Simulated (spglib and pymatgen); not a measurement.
```cif
data_Br6Cd3
_chemical_formula_sum 'Cd3 Br6'
_space_group_name_H-M_alt 'R-3m :H'
_space_group_IT_number 166
_space_group_name_Hall '-R 3 2"'
_cell_length_a 4.02223
_cell_length_b 4.02223
_cell_length_c 19.47153
_cell_angle_alpha 90.000
_cell_angle_beta 90.000
_cell_angle_gamma 120.000
loop_
_atom_site_label
_atom_site_type_symbol
_atom_site_symmetry_multiplicity
_atom_site_Wyckoff_symbol
_atom_site_fract_x
_atom_site_fract_y
_atom_site_fract_z
_atom_site_occupancy
Cd1 Cd 3 a 0.00000 0.00000 0.00000 1
Br1 Br 6 c 0.00000 0.00000 0.25309 1
```

Task: Decompose the zone-centre vibrations into irreducible representations and say which are IR or Raman active.

Result: Point group -3m, 3 atoms in the primitive cell, 9 modes. Γ = A1g + Eg + 2A2u + 2Eu. Acoustic: A2u + Eu. IR active: A2u + Eu. Raman active: A1g + Eg. Silent: none. (Labels as in phonopy's character tables, standard setting.)

Coordinates from mp-568690 of the Materials Project (computed, not measured). Analysis: spglib and pymatgen, 0.01 Å.
